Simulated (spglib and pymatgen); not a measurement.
## RbVCuF6 in Pnma

Space group Pnma (No. 62); a = 6.971 Å, b = 7.667 Å, c = 10.452 Å, α = β = γ = 90.00°

```tsv
atom	site	symmetry	x	y	z
Rb	4c	.m.	0.0105	0.2500	0.6243
V	4a	-1	0.0000	0.0000	0.0000
Cu	4c	.m.	0.2094	0.2500	0.2563
F	8d	1	0.2697	0.0502	0.4033
F	4c	.m.	0.0704	0.2500	0.9854
F	8d	1	0.1480	0.5089	0.1561
F	4c	.m.	0.4538	0.2500	0.1754
```

### Question
How many optical modes are there at Γ, of which symmetry, and which show in IR and Raman spectra?

### Answer
Point group mmm, 36 atoms in the primitive cell, 108 modes. Γ = 14Ag + 10B1g + 14B2g + 10B3g + 13Au + 17B1u + 13B2u + 17B3u. Acoustic: B1u + B2u + B3u. IR active: 16B1u + 12B2u + 16B3u. Raman active: 14Ag + 10B1g + 14B2g + 10B3g. Silent: 13Au. (Labels as in phonopy's character tables, standard setting.)

Structure: Materials Project mp-1209206, relaxed with DFT. By spglib and pymatgen, symprec 0.01 Å.
